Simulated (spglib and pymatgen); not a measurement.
**RbFe(MoO$_{4}$)$_{2}$ in P-3**

Space group P-3 (No. 147); a = b = 5.7186 Å, c = 7.9097 Å, α = β = 90.00°, γ = 120.00°

```csv
atom,site,symmetry,x,y,z
Rb,1b,-3..,0.0000,0.0000,0.5000
Fe,1a,-3..,0.0000,0.0000,0.0000
Mo,2d,3..,0.6667,0.3333,0.2197
O,2d,3..,0.6667,0.3333,0.4411
O,6g,1,0.3228,0.2100,0.1508
```

In the conventional cell, repeated periodically, the O atom at (0.3228, 0.2100, 0.1508) of the first cell is replaced by Sc; no atom relaxes.

Question: What space group results, and how do the sites split?

Answer: Triclinic, point group 1 (order 1, from 6), Pearson symbol aP12. (No energy is implied.) Sites in one of the equivalent settings:

Space group P1 (No. 1); a = b = 5.7186 Å, c = 7.9097 Å, α = β = 90.00°, γ = 120.00°

```
atom  site  symmetry       x       y       z
----  ----  --------  ------  ------  ------
Rb      1a         1  0.0000  0.0000  0.5000
Fe      1a         1  0.0000  0.0000  0.0000
Mo      1a         1  0.6667  0.3333  0.2197
Mo      1a         1  0.3333  0.6667  0.7803
O       1a         1  0.3333  0.6667  0.5589
O       1a         1  0.6667  0.3333  0.4411
O       1a         1  0.6772  0.7900  0.8492
Sc      1a         1  0.3228  0.2100  0.1508
O       1a         1  0.7900  0.1128  0.1508
O       1a         1  0.2100  0.8872  0.8492
O       1a         1  0.1128  0.3228  0.8492
O       1a         1  0.8872  0.6772  0.1508
```

Coordinates from mp-563010 of the Materials Project (computed, not measured). Worked out with spglib and pymatgen to 0.01 Å.
